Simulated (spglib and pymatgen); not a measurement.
Space group P6₃ (No. 173); a = b = 9.867 Å, c = 6.099 Å, α = β = 90.00°, γ = 120.00°

```
atom  site  symmetry       x       y       z
----  ----  --------  ------  ------  ------
Nd      6c         1  0.3928  0.1537  0.2698
Be      2b       3..  0.3333  0.6667  0.3552
Cr      2a       3..  0.0000  0.0000  0.4525
S       6c         1  0.1321  0.2206  0.1962
S       6c         1  0.1044  0.5245  0.4840
S       2b       3..  0.3333  0.6667  0.0102
```

Problem. Generate every atomic position in the conventional cell.

Solution. 24 atoms, in fractional coordinates:

```tsv
atom	x	y	z
Nd	0.1537	0.7609	0.7698
Nd	0.2391	0.3928	0.7698
Nd	0.3928	0.1537	0.2698
Nd	0.6072	0.8463	0.7698
Nd	0.7609	0.6072	0.2698
Nd	0.8463	0.2391	0.2698
Be	0.3333	0.6667	0.3552
Be	0.6667	0.3333	0.8552
Cr	0.0000	0.0000	0.4525
Cr	0.0000	0.0000	0.9525
S	0.0885	0.8679	0.1962
S	0.1321	0.2206	0.1962
S	0.2206	0.0885	0.6962
S	0.7794	0.9115	0.1962
S	0.8679	0.7794	0.6962
S	0.9115	0.1321	0.6962
S	0.1044	0.5245	0.4840
S	0.4201	0.8956	0.4840
S	0.4755	0.5799	0.4840
S	0.5245	0.4201	0.9840
S	0.5799	0.1044	0.9840
S	0.8956	0.4755	0.9840
S	0.3333	0.6667	0.0102
S	0.6667	0.3333	0.5102
```

Coordinates from mp-1190700 of the Materials Project (computed, not measured). Worked out with spglib and pymatgen to 0.01 Å.
